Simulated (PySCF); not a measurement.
Gas-phase reaction: TaCl₅ + HO₂ → TaOCl₃ + Cl + HOCl

Energies from PySCF, thermal terms from the rigid-rotor harmonic-oscillator model, ideal gas at 1 bar. † marks an energy on the PBE0/def2-TZVP geometry and frequencies. MP2 and CCSD(T) freeze the core. Open shells (unrestricted): HO₂ (multiplicity 2), Cl (multiplicity 2, electronic degeneracy 6); the rest are closed-shell singlets. Spin-orbit splitting is ignored; it lowers the true energy and changes the entropy of Cl. Ta: scalar-relativistic def2 core potential, no spin-orbit coupling. MP2 isn't extrapolated to the basis-set limit; its ΔH°(298 K) is -21.1 kJ in def2-SVP and -16.1 kJ in def2-TZVPP. CCSD(T) isn't extrapolated to the basis-set limit. The harmonic model lacks anharmonicity and excited electronic states, which grow with temperature; levels with a mode under 35 cm⁻¹ are left out. Soft modes under 120 cm⁻¹ make the harmonic entropy rough for TaCl₅, TaOCl₃.

ΔH° and ΔS° at 298 K: BLYP/def2-TZVP† 24 kJ, 131 J/K; CCSD(T)/def2-SVP† 23 kJ, 131 J/K; MP2/def2-SVP† -21 kJ, 131 J/K.

Problem. With the heat capacities included, give log10 K (1 bar) at 800, 1200, 1600, 2000, 2500 K from BLYP/def2-TZVP†, CCSD(T)/def2-SVP†, MP2/def2-SVP†.

Solution. 
```json
[
 {"T (K)": "800", "BLYP/def2-TZVP†": "5.2", "CCSD(T)/def2-SVP†": "5.3", "MP2/def2-SVP†": "8.2"},
 {"T (K)": "1200", "BLYP/def2-TZVP†": "5.7", "CCSD(T)/def2-SVP†": "5.7", "MP2/def2-SVP†": "7.6"},
 {"T (K)": "1600", "BLYP/def2-TZVP†": "5.9", "CCSD(T)/def2-SVP†": "5.9", "MP2/def2-SVP†": "7.4"},
 {"T (K)": "2000", "BLYP/def2-TZVP†": "6.0", "CCSD(T)/def2-SVP†": "6.0", "MP2/def2-SVP†": "7.2"},
 {"T (K)": "2500", "BLYP/def2-TZVP†": "6.1", "CCSD(T)/def2-SVP†": "6.1", "MP2/def2-SVP†": "7.0"}
]
```
